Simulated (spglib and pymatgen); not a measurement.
Space group Ibam (No. 72); a = 7.488 Å, b = 9.688 Å, c = 5.044 Å, α = β = γ = 90.00°

```
atom  site  symmetry       x       y       z
----  ----  --------  ------  ------  ------
Y       8j       ..m  0.1575  0.3544  0.0000
Fe      4a       222  0.0000  0.0000  0.2500
C       8j       ..m  0.3367  0.1282  0.0000
C       8j       ..m  0.1654  0.0770  0.0000
```

**Question.** Do the factor-group analysis of the Γ-point phonons.

**Answer.** Point group mmm, 14 atoms in the primitive cell, 42 modes. Γ = 6Ag + 7B1g + 4B2g + 4B3g + 3Au + 4B1u + 7B2u + 7B3u. Acoustic: B1u + B2u + B3u. IR active: 3B1u + 6B2u + 6B3u. Raman active: 6Ag + 7B1g + 4B2g + 4B3g. Silent: 3Au. (Labels as in phonopy's character tables, standard setting.)

**Question.** Which tensor components does the point group allow?

**Answer.** 
```
Quantity                                                                               Result
------------------------  -------------------------------------------------------------------
Point group                                                                               mmm
Centre of inversion                                                                       yes
Chiral (Sohncke) group                                                                     no
Spontaneous polarisation                                                            forbidden
Dielectric tensor                                       3 independent; non-zero ε11, ε22, ε33
Piezoelectric tensor                                                                 all zero
Elastic tensor            9 independent; non-zero C11, C12, C13, C22, C23, C33, C44, C55, C66
```

(Cartesian frame: a along x, b in the xy plane; Voigt indices.)

Structure: Materials Project mp-1103537, relaxed with DFT. Worked out with spglib and pymatgen to 0.01 Å.
